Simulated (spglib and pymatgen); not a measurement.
Space group I-4 (No. 82); a = b = 12.1268 Å, c = 5.5230 Å, α = β = γ = 90.00°

```csv
atom,site,symmetry,x,y,z
Na,8g,1,0.1048,0.4108,0.0080
Na,2a,-4..,0.0000,0.0000,0.0000
Pr,8g,1,0.1176,0.1849,0.4840
Si,8g,1,0.2476,0.1012,0.0077
O,8g,1,0.1053,0.6165,0.0157
O,8g,1,0.1908,0.0454,0.7683
O,8g,1,0.2093,0.0369,0.2547
O,8g,1,0.2014,0.2293,0.0418
F,2b,-4..,0.0000,0.0000,0.5000
```

Primitive lattice vectors (Å):
```
-6.0634   6.0634   2.7615
 6.0634  -6.0634   2.7615
 6.0634   6.0634  -2.7615
```

Problem. Compute the reciprocal basis b1, b2, b3 (a_i·b_j = 2π δ_ij).

Solution. rows in 1/Å:
```
0.0000  0.5181  1.1376
0.5181  0.0000  1.1376
0.5181  0.5181  0.0000
```

Zone volume 0.6108 Å⁻³.

Problem. Reduce the Γ-centred 5×5×5 Monkhorst–Pack mesh by symmetry and time reversal: how many points are left?

Solution. 21 of 125.

The structure is the DFT-relaxed one (GGA, GGA+U or r2SCAN) of Materials Project entry mp-1192370. (spglib and pymatgen; tolerance 0.01 Å.)
